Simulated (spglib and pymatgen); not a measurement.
Space group P4/mmm (No. 123); a = 3.9152 Å, b = 3.9152 Å, c = 11.7628 Å, α = 90.00°, β = 90.00°, γ = 90.00°

```tsv
atom	site	symmetry	x	y	z
La	1a	4/mmm	0.0000	0.0000	0.0000
Ta	2h	4mm	0.5000	0.5000	0.1907
Cu	1d	4/mmm	0.5000	0.5000	0.5000
Cl	1b	4/mmm	0.0000	0.0000	0.5000
O	4i	2mm.	0.0000	0.5000	0.1543
O	2h	4mm	0.5000	0.5000	0.3437
O	1c	4/mmm	0.5000	0.5000	0.0000
```

The cell is strained by -2 % along [110]; perpendicular directions and fractional coordinates are kept.

**Question.** Which space group has the crystal after this change?

**Answer.** Orthorhombic, point group mmm (order 8, from 16), Pearson symbol oS24. Sites in one of the equivalent settings:

Space group Cmmm (No. 65); a = 5.426 Å, b = 5.537 Å, c = 11.763 Å, α = β = γ = 90.00°

| atom | site | symmetry | x | y | z |
|---|---|---|---|---|---|
| La | 2a | mmm | 0.0000 | 0.0000 | 0.0000 |
| Ta | 4l | mm2 | 0.0000 | 0.5000 | 0.1907 |
| Cu | 2c | mmm | 0.0000 | 0.5000 | 0.5000 |
| Cl | 2d | mmm | 0.5000 | 0.5000 | 0.5000 |
| O | 8m | ..2 | 0.2500 | 0.2500 | 0.1543 |
| O | 4l | mm2 | 0.0000 | 0.5000 | 0.3437 |
| O | 2b | mmm | 0.0000 | 0.5000 | 0.0000 |

The structure is the DFT-relaxed one (GGA, GGA+U or r2SCAN) of Materials Project entry mp-1102721. By spglib and pymatgen, symprec 0.01 Å.
